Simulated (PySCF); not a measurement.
Gas-phase reaction: 3 SiH2Cl2 + SiH4 ⇌ 4 SiH2Cl + 2 HCl

Energies from PySCF, thermal terms from the rigid-rotor harmonic-oscillator model, ideal gas at 1 bar. † marks an energy on the PBE0/def2-TZVP geometry and frequencies; other levels use their own. CCSD(T) freezes the core. 6-31G* has spherical d functions here. Open shells (unrestricted): SiH2Cl (multiplicity 2); the rest are closed-shell singlets. SiH2Cl: computed as isolated molecules; such fragments, hydroxides, amides, oligomers or adducts are transient or little studied in the gas. CCSD(T) isn't extrapolated to the basis-set limit; its ΔH°(298 K) is 794.0 kJ in def2-SVP and 823.0 kJ in def2-TZVPP. The harmonic model lacks anharmonicity and excited electronic states, which grow with temperature; levels with a mode under 35 cm⁻¹ are left out.

ΔH° and ΔS° at 298 K: CCSD(T)/def2-SVP† 794 kJ, 357 J/K; CCSD(T)/def2-TZVPP† 823 kJ, 357 J/K; HF/6-31G* 698 kJ, 360 J/K; HF/def2-TZVP† 693 kJ, 357 J/K; PBE/def2-SVP 773 kJ, 356 J/K.

Question: With the heat capacities included, give log10 K (1 bar) at 600, 1400, 1600, 1800, 2000 K from CCSD(T)/def2-SVP†, CCSD(T)/def2-TZVPP†, HF/6-31G*, HF/def2-TZVP†, PBE/def2-SVP.

Answer: 
```json
[
 {"T (K)": "600", "CCSD(T)/def2-SVP†": "-50.4", "CCSD(T)/def2-TZVPP†": "-52.9", "HF/6-31G*": "-41.9", "HF/def2-TZVP†": "-41.6", "PBE/def2-SVP": "-48.6"},
 {"T (K)": "1400", "CCSD(T)/def2-SVP†": "-11.1", "CCSD(T)/def2-TZVPP†": "-12.2", "HF/6-31G*": "-7.3", "HF/def2-TZVP†": "-7.3", "PBE/def2-SVP": "-10.4"},
 {"T (K)": "1600", "CCSD(T)/def2-SVP†": "-7.4", "CCSD(T)/def2-TZVPP†": "-8.4", "HF/6-31G*": "-4.1", "HF/def2-TZVP†": "-4.2", "PBE/def2-SVP": "-6.8"},
 {"T (K)": "1800", "CCSD(T)/def2-SVP†": "-4.6", "CCSD(T)/def2-TZVPP†": "-5.5", "HF/6-31G*": "-1.6", "HF/def2-TZVP†": "-1.7", "PBE/def2-SVP": "-4.1"},
 {"T (K)": "2000", "CCSD(T)/def2-SVP†": "-2.4", "CCSD(T)/def2-TZVPP†": "-3.2", "HF/6-31G*": "0.4", "HF/def2-TZVP†": "0.2", "PBE/def2-SVP": "-1.9"}
]
```
